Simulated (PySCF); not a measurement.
Gas-phase reaction: SnH2 + 3 Cl2 = SnCl4 + 2 HCl

Method: PySCF energies plus ideal-gas RRHO corrections (1 bar). † marks an energy on the PBE0/def2-TZVP geometry and frequencies. MP2 and CCSD(T) freeze the core. All species are closed-shell singlets. B3LYP is the form with VWN-RPA correlation. Sn: scalar-relativistic def2 core potential, no spin-orbit coupling. SnH2: computed as isolated molecules; such fragments, hydroxides, amides, oligomers or adducts are transient or little studied in the gas. MP2 isn't extrapolated to the basis-set limit; its ΔH°(298 K) is -1021.7 kJ in def2-SVP and -973.7 kJ in def2-TZVPP. CCSD(T) isn't extrapolated to the basis-set limit; its ΔH°(298 K) is -957.2 kJ in def2-SVP and -925.9 kJ in def2-TZVPP. The harmonic model lacks anharmonicity and excited electronic states, which grow with temperature; levels with a mode under 35 cm⁻¹ are left out. Soft modes under 120 cm⁻¹ make the harmonic entropy rough for SnCl4.

```csv
level,"ΔE electronic, kJ","ΔH°(298 K), kJ","ΔS°(298 K), J/K","ΔG°(1200 K), kJ"
B3LYP/def2-TZVP†,-871,-856,-156,-679
BLYP/def2-TZVP†,-827,-812,-156,-635
CCSD(T)/def2-TZVPP†,-941,-926,-156,-749
M06-2X/def2-TZVP†,-957,-942,-156,-765
MP2/def2-SVP†,-1037,-1022,-156,-845
PBE/def2-TZVP†,-864,-849,-156,-672
PBE0/def2-SVP†,-955,-940,-156,-763
r2SCAN/def2-TZVP†,-943,-928,-156,-751
ωB97M-V/def2-TZVP†,-920,-905,-156,-728
ωB97X-V/def2-TZVP†,-936,-921,-156,-745
```
ΔH° is lowest at MP2/def2-SVP† and highest at BLYP/def2-TZVP†. No reference value is set beside these.
